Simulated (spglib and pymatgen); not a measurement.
A powder of Tl2CuF4 is tetragonal.

Simulated powder pattern, Ag Kα, λ = 0.560885 Å (kinematic, ideal powder, no thermal factors, no anomalous dispersion; the 18 strongest lines at most, above 1 %, up to 2θ = 30°):

| 2θ (°) | I/Imax (%) |
|---|---|
| 8.08 | 26 |
| 9.59 | 15 |
| 10.55 | 100 |
| 10.92 | 64 |
| 14.40 | 11 |
| 14.55 | 36 |
| 15.47 | 35 |
| 18.11 | 16 |
| 18.23 | 13 |
| 18.53 | 13 |
| 18.76 | 46 |
| 21.20 | 15 |
| 21.94 | 13 |
| 24.23 | 13 |
| 24.41 | 11 |
| 24.57 | 14 |
| 26.43 | 13 |
| 29.03 | 13 |

Index the lines and give the lattice centring and cell parameters.

Centring I, a = b = 4.167 Å, c = 13.422 Å, α = β = γ = 90.00°. Lines: 8.08° (101), 9.59° (004), 10.55° (103), 10.92° (110), 14.40° (006), 14.55° (114), 15.47° (200), 18.11° (116), 18.23° (204), 18.53° (107), 18.76° (213), 21.20° (206), 21.94° (220), 24.23° (217), 24.41° (303), 24.57° (310), 26.43° (314), 29.03° (323). The structure behind the pattern has space group I4/mmm (No. 139); the lines alone need not fix it.

Coordinates from mp-1025338 of the Materials Project (computed, not measured). Worked out with spglib and pymatgen to 0.01 Å.
